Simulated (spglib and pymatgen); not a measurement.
## LiFeSbO4: one structure

```cif
data_Fe4Li4O16Sb4
_chemical_formula_sum 'Li4 Fe4 Sb4 O16'
_space_group_name_H-M_alt 'Imma'
_space_group_IT_number 74
_space_group_name_Hall '-I 2b 2'
_cell_length_a 6.09311
_cell_length_b 6.23423
_cell_length_c 8.98047
_cell_angle_alpha 90.000
_cell_angle_beta 90.000
_cell_angle_gamma 90.000
loop_
_atom_site_label
_atom_site_type_symbol
_atom_site_symmetry_multiplicity
_atom_site_Wyckoff_symbol
_atom_site_fract_x
_atom_site_fract_y
_atom_site_fract_z
_atom_site_occupancy
Li1 Li 4 e 0.00000 0.75000 0.14719 1
Fe1 Fe 4 c 0.25000 0.25000 0.25000 1
Sb1 Sb 4 b 0.00000 0.00000 0.50000 1
O1 O 8 i 0.27525 0.25000 0.00079 1
O2 O 8 h 0.00000 0.01476 0.28025 1
```

Problem. List the strongest reflections for neutron radiation (λ = 1.5401 Å).

Solution. Simulated powder pattern, neutron, λ = 1.5401 Å (kinematic, ideal powder, no thermal factors, coherent scattering alone; the 30 strongest lines at most, above 1 %, up to 2θ = 90°):

```json
[
 {"2θ (°)": "17.30", "d (Å)": "5.121", "I/Imax (%)": "49", "hkl": "(011)"},
 {"2θ (°)": "17.57", "d (Å)": "5.042", "I/Imax (%)": "38", "hkl": "(101)"},
 {"2θ (°)": "33.16", "d (Å)": "2.699", "I/Imax (%)": "8.7", "hkl": "(013)"},
 {"2θ (°)": "33.77", "d (Å)": "2.651", "I/Imax (%)": "4.2", "hkl": "(121)"},
 {"2θ (°)": "34.21", "d (Å)": "2.618", "I/Imax (%)": "8.8", "hkl": "(211)"},
 {"2θ (°)": "35.00", "d (Å)": "2.561", "I/Imax (%)": "5.2", "hkl": "(022)"},
 {"2θ (°)": "40.12", "d (Å)": "2.245", "I/Imax (%)": "46", "hkl": "(004)"},
 {"2θ (°)": "41.40", "d (Å)": "2.179", "I/Imax (%)": "100", "hkl": "(220)"},
 {"2θ (°)": "44.82", "d (Å)": "2.020", "I/Imax (%)": "9.2", "hkl": "(213)"},
 {"2θ (°)": "53.10", "d (Å)": "1.723", "I/Imax (%)": "12", "hkl": "(105)"},
 {"2θ (°)": "54.35", "d (Å)": "1.686", "I/Imax (%)": "10", "hkl": "(231)"},
 {"2θ (°)": "54.85", "d (Å)": "1.672", "I/Imax (%)": "11", "hkl": "(321)"},
 {"2θ (°)": "59.01", "d (Å)": "1.564", "I/Imax (%)": "76", "hkl": "(224)"},
 {"2θ (°)": "59.22", "d (Å)": "1.559", "I/Imax (%)": "22", "hkl": "(040)"},
 {"2θ (°)": "60.73", "d (Å)": "1.523", "I/Imax (%)": "20", "hkl": "(400)"},
 {"2θ (°)": "61.42", "d (Å)": "1.508", "I/Imax (%)": "12", "hkl": "(125)"},
 {"2θ (°)": "61.70", "d (Å)": "1.502", "I/Imax (%)": "8.1", "hkl": "(215)"},
 {"2θ (°)": "62.27", "d (Å)": "1.489", "I/Imax (%)": "11", "hkl": "(233)"},
 {"2θ (°)": "62.28", "d (Å)": "1.489", "I/Imax (%)": "7.4", "hkl": "(141)"},
 {"2θ (°)": "63.66", "d (Å)": "1.460", "I/Imax (%)": "9.3", "hkl": "(411)"},
 {"2θ (°)": "70.97", "d (Å)": "1.327", "I/Imax (%)": "5.0", "hkl": "(413)"},
 {"2θ (°)": "73.95", "d (Å)": "1.280", "I/Imax (%)": "34", "hkl": "(044)"},
 {"2θ (°)": "75.31", "d (Å)": "1.261", "I/Imax (%)": "30", "hkl": "(404)"},
 {"2θ (°)": "76.70", "d (Å)": "1.241", "I/Imax (%)": "9.1", "hkl": "(235)"},
 {"2θ (°)": "77.13", "d (Å)": "1.235", "I/Imax (%)": "21", "hkl": "(325)"},
 {"2θ (°)": "77.15", "d (Å)": "1.235", "I/Imax (%)": "6.5", "hkl": "(051)"},
 {"2θ (°)": "79.24", "d (Å)": "1.208", "I/Imax (%)": "7.1", "hkl": "(501)"},
 {"2θ (°)": "83.56", "d (Å)": "1.156", "I/Imax (%)": "12", "hkl": "(145)"},
 {"2θ (°)": "86.63", "d (Å)": "1.123", "I/Imax (%)": "7.7", "hkl": "(008)"},
 {"2θ (°)": "89.96", "d (Å)": "1.089", "I/Imax (%)": "24", "hkl": "(440)"}
]
```

The structure is the DFT-relaxed one (GGA, GGA+U or r2SCAN) of Materials Project entry mp-774920. Worked out with spglib and pymatgen to 0.01 Å.
